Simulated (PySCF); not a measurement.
Constitutional and geometric isomers with formula CH5BSi. Gas-phase values, no solvent. One relaxed conformer stands for each flexible species; it need not be the lowest. Strings in code marks are SMILES.

Quantity: electronic energy of isomers of CH5BSi relative to `[H]/B=C\[SiH3]`, in kcal/mol.

Case: `BC=[SiH2]`. Geometry of `C(B)=[SiH2]` (neutral, multiplicity 1, Å):

```xyz
8

B      1.3498     0.3243    -0.0995
C      0.2226    -0.6799    -0.0060
Si    -1.3595    -0.0184     0.0955
H      2.4961    -0.0187    -0.1735
H      1.1043     1.5009    -0.1006
H      0.3855    -1.7541    -0.0013
H     -2.6203    -0.7957     0.1962
H     -1.5784     1.4417     0.0892
```

Problem. What electronic energy of isomers of CH5BSi relative to `[H]/B=C\[SiH3]` does SVWN5/6-31G* // r2SCAN-D4/def2-TZVP (PySCF) give?

Solution. -1.48 kcal/mol.
